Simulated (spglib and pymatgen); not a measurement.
Simulated powder pattern, Cu Kα1, λ = 1.54056 Å (kinematic, ideal powder, no thermal factors, no anomalous dispersion; the 14 strongest lines at most, above 1 %, up to 2θ = 90°):

| 2θ (°) | I/Imax (%) |
|---|---|
| 19.48 | 72 |
| 23.65 | 24 |
| 26.75 | 100 |
| 27.22 | 18 |
| 33.31 | 91 |
| 38.19 | 17 |
| 43.22 | 26 |
| 44.16 | 12 |
| 55.12 | 26 |
| 56.16 | 24 |
| 59.03 | 13 |
| 59.78 | 17 |
| 62.30 | 13 |
| 65.95 | 23 |

Task: To which candidate does the pattern belong?
(A) LiCr(GeO3)2, C2/c (No. 15), a = 10.1258 Å, b = 8.5521 Å, c = 5.4853 Å, α = γ = 90.00°, β = 111.21°
(B) LiInGeO4, Pnma (No. 62), a = 10.8904 Å, b = 6.1745 Å, c = 5.0688 Å, α = β = γ = 90.00°
(C) Li2TiGeO5, P4/nmm, origin choice 1 (No. 129), a = b = 6.6593 Å, c = 4.5525 Å, α = β = γ = 90.00°
(D) LiTiP2O7, P2₁ (No. 4), a = 4.9487 Å, b = 8.2881 Å, c = 7.0479 Å, α = γ = 90.00°, β = 108.86°

Result: C, Li2TiGeO5, P4/nmm, origin choice 1 (No. 129), a = b = 6.6593 Å, c = 4.5525 Å, α = β = γ = 90.00°

Other candidates: LiInGeO4, DFT-relaxed, Materials Project mp-17854; LiTiP2O7, DFT-relaxed, Materials Project mp-26629; LiCr(GeO3)2, DFT-relaxed, Materials Project mp-1105411.

The structure is the DFT-relaxed one (GGA, GGA+U or r2SCAN) of Materials Project entry mp-13182. Analysis: spglib and pymatgen, 0.01 Å.
